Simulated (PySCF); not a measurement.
Gas-phase reaction: 2 SiCl3F + F2 + SiF2 ⇌ 3 SiCl2F2

Energies from PySCF, thermal terms from the rigid-rotor harmonic-oscillator model, ideal gas at 1 bar. † marks an energy on the PBE0/def2-TZVP geometry and frequencies; other levels use their own. CCSD(T) freezes the core. All species are closed-shell singlets. B3LYP is the form with VWN-RPA correlation. CCSD(T) isn't extrapolated to the basis-set limit; its ΔH°(298 K) is -905.8 kJ in def2-SVP and -966.8 kJ in def2-TZVPP. The harmonic model lacks anharmonicity and excited electronic states, which grow with temperature; levels with a mode under 35 cm⁻¹ are left out.

ΔH° and ΔS° at 298 K: B3LYP/def2-TZVP† -939 kJ, -153 J/K; BLYP/def2-TZVP† -886 kJ, -153 J/K; CCSD(T)/def2-SVP† -906 kJ, -153 J/K; HF/def2-TZVP† -1041 kJ, -153 J/K; PBE/def2-SVP -868 kJ, -152 J/K; PBE/def2-TZVP† -900 kJ, -153 J/K.

With the heat capacities included, give log10 K (1 bar) at 500, 1400, 1600, 1800, 2500 K from B3LYP/def2-TZVP†, BLYP/def2-TZVP†, CCSD(T)/def2-SVP†, HF/def2-TZVP†, PBE/def2-SVP, PBE/def2-TZVP†.


```csv
T (K),B3LYP/def2-TZVP†,BLYP/def2-TZVP†,CCSD(T)/def2-SVP†,HF/def2-TZVP†,PBE/def2-SVP,PBE/def2-TZVP†
500,90.1,84.6,86.6,100.8,82.8,86.1
1400,27.3,25.3,26.0,31.1,24.7,25.8
1600,22.9,21.2,21.8,26.3,20.7,21.7
1800,19.6,18.0,18.6,22.5,17.6,18.4
2500,12.1,11.0,11.4,14.2,10.7,11.3
```
